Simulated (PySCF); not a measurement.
Gas-phase reaction: c-Si3H6 + 3 Cl ⇌ 3 SiH2Cl

Energies from PySCF (xtb for GFN2), thermal terms from the rigid-rotor harmonic-oscillator model, ideal gas at 1 bar. † marks an energy on the PBE0/def2-TZVP geometry and frequencies; other levels use their own. CCSD(T) freezes the core. Open shells (unrestricted): Cl (multiplicity 2, electronic degeneracy 6), SiH2Cl (multiplicity 2); the rest are closed-shell singlets. GFN2 has no spin-polarisation term. Spin-orbit splitting is ignored; it lowers the true energy and changes the entropy of Cl. B3LYP is the form with VWN-RPA correlation. c-Si3H6, SiH2Cl: computed as isolated molecules; such fragments, hydroxides, amides, oligomers or adducts are transient or little studied in the gas. CCSD(T) isn't extrapolated to the basis-set limit; its ΔH°(298 K) is -463.0 kJ in def2-SVP and -517.5 kJ in def2-TZVPP. The harmonic model lacks anharmonicity and excited electronic states, which grow with temperature; levels with a mode under 35 cm⁻¹ are left out.

ΔH° and ΔS° at 298 K: B3LYP/def2-TZVP† -547 kJ, -26 J/K; BLYP/def2-TZVP† -551 kJ, -26 J/K; CCSD(T)/def2-SVP† -463 kJ, -26 J/K; GFN2-xTB -678 kJ, -30 J/K.

Q: With the heat capacities included, give log10 K (1 bar) at 500, 600, 800, 1200, 1800 K from B3LYP/def2-TZVP†, BLYP/def2-TZVP†, CCSD(T)/def2-SVP†, GFN2-xTB.

A: 
```json
[
 {"T (K)": "500", "B3LYP/def2-TZVP†": "55.6", "BLYP/def2-TZVP†": "56.0", "CCSD(T)/def2-SVP†": "46.9", "GFN2-xTB": "69.1"},
 {"T (K)": "600", "B3LYP/def2-TZVP†": "46.0", "BLYP/def2-TZVP†": "46.3", "CCSD(T)/def2-SVP†": "38.7", "GFN2-xTB": "57.2"},
 {"T (K)": "800", "B3LYP/def2-TZVP†": "33.9", "BLYP/def2-TZVP†": "34.1", "CCSD(T)/def2-SVP†": "28.4", "GFN2-xTB": "42.3"},
 {"T (K)": "1200", "B3LYP/def2-TZVP†": "21.6", "BLYP/def2-TZVP†": "21.8", "CCSD(T)/def2-SVP†": "18.0", "GFN2-xTB": "27.2"},
 {"T (K)": "1800", "B3LYP/def2-TZVP†": "13.3", "BLYP/def2-TZVP†": "13.4", "CCSD(T)/def2-SVP†": "10.9", "GFN2-xTB": "17.0"}
]
```
